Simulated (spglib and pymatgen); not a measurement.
The cell below is in an arbitrary setting: basis, origin, orientation and order of atoms are not standard.

```yaml
crystal:
  lattice:
    - [-1.48736, -10.55675, -7.48715]
    - [-0.04833, 8.35874, 10.89137]
    - [-4.00573, 8.38954, 9.12603]
  atoms:
    - { symbol: Pb, position: [0.08837, 0.11099, 0.02117] }
    - { symbol: Pb, position: [0.34304, 0.86566, 0.76650] }
    - { symbol: Pb, position: [0.58837, 0.61099, 0.52117] }
    - { symbol: Pb, position: [0.83370, 0.35632, 0.27584] }
    - { symbol: S, position: [0.58837, 0.11099, 0.52117] }
    - { symbol: Se, position: [0.83962, 0.86224, 0.26992] }
    - { symbol: Se, position: [0.33712, 0.35974, 0.77242] }
    - { symbol: Se, position: [0.08837, 0.61099, 0.02117] }
```

**Question.** What is the symmetry of this crystal? Give space group, standard cell and sites.

**Answer.** Tetragonal, point group 4/mmm, Pearson symbol tP8; the primitive cell holds 8 atoms. Sites, in one of the equivalent choices of origin:

Space group P4/mmm (No. 123); a = 4.3334 Å, b = 4.3334 Å, c = 12.2856 Å, α = 90.00°, β = 90.00°, γ = 90.00°

```
atom  site  symmetry       x       y       z
----  ----  --------  ------  ------  ------
Pb      2g       4mm  0.0000  0.0000  0.2547
Pb      1c     4/mmm  0.5000  0.5000  0.0000
Pb      1d     4/mmm  0.5000  0.5000  0.5000
Se      2h       4mm  0.5000  0.5000  0.2512
Se      1a     4/mmm  0.0000  0.0000  0.0000
S       1b     4/mmm  0.0000  0.0000  0.5000
```

Structure: Materials Project mp-1219970, relaxed with DFT. (spglib and pymatgen; tolerance 0.01 Å.)
